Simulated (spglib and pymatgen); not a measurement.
Space group Im-3m (No. 229); a = b = c = 8.162 Å, α = β = γ = 90.00°

```csv
atom,site,symmetry,x,y,z
Sc,8c,.-3m,0.2500,0.2500,0.2500
Ge,12e,4m.m,0.0000,0.0000,0.3091
Ru,12d,-4m.2,0.0000,0.2500,0.5000
Ru,2a,m-3m,0.0000,0.0000,0.0000
```

Task: List the spots of the zero-order Laue zone for the beam along [111].

Result: one of each Friedel pair, out to 0.46 1/Å (kinematic intensities, thin crystal, no double diffraction; above 0.5 % of the strongest):

| hkl | g (1/Å) | d (Å) | I (%) |
|---|---|---|---|
| 1 0 -1 | 0.173 | 5.772 | 1.7 |
| 1 -1 0 | 0.173 | 5.772 | 1.7 |
| 0 1 -1 | 0.173 | 5.772 | 1.7 |
| 2 -1 -1 | 0.300 | 3.332 | 2.2 |
| 1 1 -2 | 0.300 | 3.332 | 2.2 |
| 1 -2 1 | 0.300 | 3.332 | 2.2 |
| 2 0 -2 | 0.347 | 2.886 | 3.1 |
| 2 -2 0 | 0.347 | 2.886 | 3.1 |
| 0 2 -2 | 0.347 | 2.886 | 3.1 |
| 3 -1 -2 | 0.458 | 2.181 | 13 |
| 3 -2 -1 | 0.458 | 2.181 | 13 |
| 2 1 -3 | 0.458 | 2.181 | 13 |
| 2 -3 1 | 0.458 | 2.181 | 13 |
| 1 2 -3 | 0.458 | 2.181 | 13 |
| 1 -3 2 | 0.458 | 2.181 | 13 |

Coordinates from mp-1188796 of the Materials Project (computed, not measured). By spglib and pymatgen, symprec 0.01 Å.
